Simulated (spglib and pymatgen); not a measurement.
Film: YTe3, Cmcm (No. 63), a = 4.3372 Å, b = 26.3630 Å, c = 4.3384 Å, α = β = γ = 90.00°.

Substrate: ZnO, P6₃mc (No. 186), a = b = 3.2373 Å, c = 5.2221 Å, α = β = 90.00°, γ = 120.00°; face (001).

Problem. How well do low-index faces of YTe3 match ZnO (001)? Give a small common cell within about 3 % in length and 1 % in angle.

Solution. This is not unique; one that fits is lattice matching after Zur and McGill, cells up to 250 Å², about 3 % in length and 1 % in angle, strain as put on the film; geometry alone, chemistry at the interface ignored.

```
film face  film meshes  substrate meshes  area (Å²)  side 1 (Å)  side 2 (Å)  angle (°)  strain 1 (%)  strain 2 (%)
---------  -----------  ----------------  ---------  ----------  ----------  ---------  ------------  ------------
(100)             none                 –          –           –           –          –             –             –
(010)               10                21      190.6        8.57       22.66       79.1          -1.3          +2.4
(001)             none                 –          –           –           –          –             –             –
(110)             none                 –          –           –           –          –             –             –
```

ZnO: Structure: Materials Project mp-2133, relaxed with DFT.

Structure: Materials Project mp-945077, relaxed with DFT. (spglib and pymatgen; tolerance 0.01 Å.)
